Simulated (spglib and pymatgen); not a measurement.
**Rb(CoS)$_{2}$ in I4/mmm**

Space group I4/mmm (No. 139); a = 3.7124 Å, b = 3.7124 Å, c = 14.1112 Å, α = 90.00°, β = 90.00°, γ = 90.00°

| atom | site | symmetry | x | y | z |
|---|---|---|---|---|---|
| Rb | 2a | 4/mmm | 0.0000 | 0.0000 | 0.0000 |
| Co | 4d | -4m2 | 0.0000 | 0.5000 | 0.2500 |
| S | 4e | 4mm | 0.0000 | 0.0000 | 0.3497 |

The cell is strained by +2 % along [010]; perpendicular directions and fractional coordinates are kept.

Problem. Which space group has the crystal after this change?

Solution. Orthorhombic, point group mmm (order 8, from 16), Pearson symbol oI10. Geometry alone; nothing is said of energy. Sites in one of the equivalent settings:

Space group Immm (No. 71); a = 3.7124 Å, b = 3.7866 Å, c = 14.1112 Å, α = β = γ = 90.00°

```tsv
atom	site	symmetry	x	y	z
Rb	2a	mmm	0.0000	0.0000	0.0000
Co	4j	mm2	0.0000	0.5000	0.2500
S	4i	mm2	0.0000	0.0000	0.3497
```

Coordinates from mp-560663 of the Materials Project (computed, not measured). By spglib and pymatgen, symprec 0.01 Å.
